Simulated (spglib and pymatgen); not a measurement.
Space group P6₃mc (No. 186); a = b = 4.687 Å, c = 7.383 Å, α = β = 90.00°, γ = 120.00°

```
atom  site  symmetry       x       y       z
----  ----  --------  ------  ------  ------
Ho      2a       3m.  0.0000  0.0000  0.2266
Ag      2b       3m.  0.3333  0.6667  0.0438
Sn      2b       3m.  0.3333  0.6667  0.4465
```

Q: How many optical modes are there at Γ, of which symmetry, and which show in IR and Raman spectra?

A: Point group 6mm, 6 atoms in the primitive cell, 18 modes. Γ = 3A1 + 3B1 + 3E1 + 3E2. Acoustic: A1 + E1. IR active: 2A1 + 2E1. Raman active: 2A1 + 2E1 + 3E2. Silent: 3B1. (Labels as in phonopy's character tables, standard setting.)

Coordinates from mp-4311 of the Materials Project (computed, not measured). (spglib and pymatgen; tolerance 0.01 Å.)
